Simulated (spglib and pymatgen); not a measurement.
Total pair distribution g(r) of the ideal crystal, all pairs weighted alike, broadened by a Gaussian of σ = 0.08 Å:

```
r (Å) | g(r)
      1.9 |  0.00
      2.0 |  0.02
      2.1 | ## 0.48
      2.2 | ########### 2.63
      2.3 | ############# 3.04
      2.4 | ### 0.74
      2.5 |  0.04
      2.6 |  0.00
      2.7 |  0.00
      2.8 |  0.00
      2.9 |  0.01
      3.0 | # 0.31
      3.1 | ############## 3.20
      3.2 | ############################## 6.91
      3.3 | ############## 3.14
      3.4 | # 0.30
      3.5 |  0.01
      3.6 |  0.00
      3.7 |  0.04
      3.8 | ## 0.50
      3.9 | ###### 1.49
      4.0 | #### 0.93
      4.1 | # 0.12
      4.2 |  0.00
      4.3 |  0.04
      4.4 | ### 0.61
      4.5 | ######### 2.04
      4.6 | ###### 1.43
      4.7 | # 0.21
      4.8 |  0.02
      4.9 | ## 0.35
      5.0 | ######### 2.04
      5.1 | ########### 2.48
      5.2 | ### 0.63
      5.3 |  0.07
      5.4 | #### 0.87
      5.5 | ################# 3.90
      5.6 | ################ 3.67
      5.7 | ### 0.72
      5.8 |  0.03
      5.9 |  0.00
      6.0 |  0.00
```

Task: Which structure gives this pair distribution?
(A) Sc3SnC, Pm-3m (No. 221), a = b = c = 4.5303 Å, α = β = γ = 90.00°
(B) Lu3SnC, Pm-3m (No. 221), a = b = c = 4.7282 Å, α = β = γ = 90.00°
(C) Hf2SnC, P6₃/mmc (No. 194), a = b = 3.3268 Å, c = 14.4163 Å, α = β = 90.00°, γ = 120.00°
(D) ScNiSn, Pnma (No. 62), a = 6.6624 Å, b = 4.3113 Å, c = 7.3933 Å, α = β = γ = 90.00°

Result: A, Sc3SnC, Pm-3m (No. 221), a = b = c = 4.5303 Å, α = β = γ = 90.00°

Other candidates: Lu3SnC, DFT-relaxed, Materials Project mp-10609; ScNiSn, DFT-relaxed, Materials Project mp-5186; Hf2SnC, DFT-relaxed, Materials Project mp-4893.

The structure is the DFT-relaxed one (GGA, GGA+U or r2SCAN) of Materials Project entry mp-16297. Analysis: spglib and pymatgen, 0.01 Å.
